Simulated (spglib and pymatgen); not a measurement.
## Ca₃(Cd₂Pt)₄ in Fm-3m

Space group Fm-3m (No. 225); a = b = c = 13.737 Å, α = β = γ = 90.00°

```csv
atom,site,symmetry,x,y,z
Ca,24e,4m.m,0.0000,0.0000,0.2111
Cd,32f,.3m,0.3803,0.3803,0.3803
Cd,32f,.3m,0.1648,0.1648,0.1648
Pt,24d,m.mm,0.0000,0.2500,0.2500
Pt,4b,m-3m,0.5000,0.5000,0.5000
Pt,4a,m-3m,0.0000,0.0000,0.0000
```

Q: Do the factor-group analysis of the Γ-point phonons.

A: Point group m-3m, 30 atoms in the primitive cell, 90 modes. Γ = 3A1g + 3Eg + 3T1g + 5T2g + 3A2u + 3Eu + 11T1u + 5T2u. Acoustic: T1u. IR active: 10T1u. Raman active: 3A1g + 3Eg + 5T2g. Silent: 3T1g + 3A2u + 3Eu + 5T2u. (Labels as in phonopy's character tables, standard setting.)

Coordinates from mp-1192828 of the Materials Project (computed, not measured). Analysis: spglib and pymatgen, 0.01 Å.
